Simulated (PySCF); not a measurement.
Gas-phase reaction: 2 InCl + 6 H ⇌ 2 InH3 + Cl2

Computed with PySCF (xtb for GFN2) and rigid-rotor harmonic-oscillator thermochemistry at 1 bar. † marks an energy on the PBE0/def2-TZVP geometry and frequencies; other levels use their own. Open shells (unrestricted): H (multiplicity 2); the rest are closed-shell singlets. GFN2 has no spin-polarisation term. In: scalar-relativistic def2 core potential, no spin-orbit coupling. InH3: computed as isolated molecules; such fragments, hydroxides, amides, oligomers or adducts are transient or little studied in the gas.

ωB97M-V/def2-TZVP† gives ΔH°(298 K) = -773 kJ.

Problem. What do BLYP/def2-TZVP†, PBE/def2-SVP, GFN2-xTB give?

Solution. BLYP/def2-TZVP†: -703 kJ; PBE/def2-SVP: -672 kJ; GFN2-xTB: -904 kJ. For scale, ΔH°(298 K) is -773 kJ at this level, -775 kJ at ωB97X-V/def2-TZVP†, and runs from -904 to -430 kJ over the 18 levels computed.
